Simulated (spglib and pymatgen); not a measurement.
```cif
data_Ba6Eu2O18Ru4
_chemical_formula_sum 'Ba6 Eu2 Ru4 O18'
_space_group_name_H-M_alt 'P63/mmc'
_space_group_IT_number 194
_space_group_name_Hall '-P 6c 2c'
_cell_length_a 6.00928
_cell_length_b 6.00928
_cell_length_c 14.72076
_cell_angle_alpha 90.000
_cell_angle_beta 90.000
_cell_angle_gamma 120.000
loop_
_atom_site_label
_atom_site_type_symbol
_atom_site_symmetry_multiplicity
_atom_site_Wyckoff_symbol
_atom_site_fract_x
_atom_site_fract_y
_atom_site_fract_z
_atom_site_occupancy
Ba1 Ba 4 f 0.66667 0.33333 0.09810 1
Ba2 Ba 2 b 0.00000 0.00000 0.25000 1
Eu1 Eu 2 a 0.00000 0.00000 0.00000 1
Ru1 Ru 4 f 0.33333 0.66667 0.16530 1
O1 O 12 k 0.17892 0.35784 0.09138 1
O2 O 6 h 0.01742 0.50871 0.25000 1
```

Task: Compute the powder pattern for Cu Kα1 radiation (λ = 1.54056 Å).

Result: Simulated powder pattern, Cu Kα1, λ = 1.54056 Å (kinematic, ideal powder, no thermal factors, no anomalous dispersion; the 30 strongest lines at most, above 1 %, up to 2θ = 90°):

```csv
2θ (°),I/Imax (%),hkl
18.06,2.0,(1 0 -1 1)
20.89,1.3,(1 0 -1 2)
24.92,12,(1 0 -1 3)
29.71,100,(1 1 -2 0)+(1 0 -1 4)
34.99,4.0,(1 0 -1 5)+(2 0 -2 1)
39.15,9.7,(2 0 -2 3)
42.51,24,(2 0 -2 4)
46.54,10.0,(1 0 -1 7)+(2 0 -2 5)
49.91,4.1,(2 1 -3 3)
52.72,31,(2 1 -3 4)+(3 0 -3 0)
56.19,8.8,(2 0 -2 7)+(2 1 -3 5)
58.80,2.0,(1 1 -2 8)+(3 0 -3 4)
61.69,14,(2 2 -4 0)+(2 0 -2 8)
64.85,6.2,(2 1 -3 7)+(3 1 -4 1)
67.60,2.8,(3 1 -4 3)+(2 0 -2 9)
69.95,11,(3 1 -4 4)+(2 1 -3 8)
72.93,2.2,(1 0 -1 11)+(3 1 -4 5)
75.54,1.9,(4 0 -4 3)+(2 1 -3 9)
77.79,1.2,(0 0 0 12)
77.80,3.6,(4 0 -4 4)
80.67,4.6,(3 1 -4 7)+(2 0 -2 11)
85.42,17,(4 1 -5 0)+(3 2 -5 4)
88.24,3.9,(4 0 -4 7)+(2 1 -3 11)
```

The structure is the DFT-relaxed one (GGA, GGA+U or r2SCAN) of Materials Project entry mp-556259. (spglib and pymatgen; tolerance 0.01 Å.)
